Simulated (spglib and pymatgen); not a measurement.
YGa3: hexagonal, a = 6.2850 Å, b = 6.2850 Å, c = 4.4844 Å, α = 90.00°, β = 90.00°, γ = 120.00°.

### Question
Give the spacings of the planes (201) and (-1 0 1) and the angle between them.

### Answer
d(201) = 2.327 Å, d(-1 0 1) = 3.461 Å, angle between normals 98.2°; both lie in the zone [0 -1 0].

### Question
Give the spacings of the planes (001) and (213) and the angle between them.

### Answer
d(001) = 4.484 Å, d(213) = 1.209 Å, angle between normals 36.0°; both lie in the zone [-1 2 0].

### Question
Give the spacings of the planes (1 -2 3) and (-1 1 3) and the angle between them.

### Answer
d(1 -2 3) = 1.350 Å, d(-1 1 3) = 1.441 Å, angle between normals 39.4°; both lie in the zone [-9 -6 -1].

Structure: Materials Project mp-865598, relaxed with DFT. By spglib and pymatgen, symprec 0.01 Å.
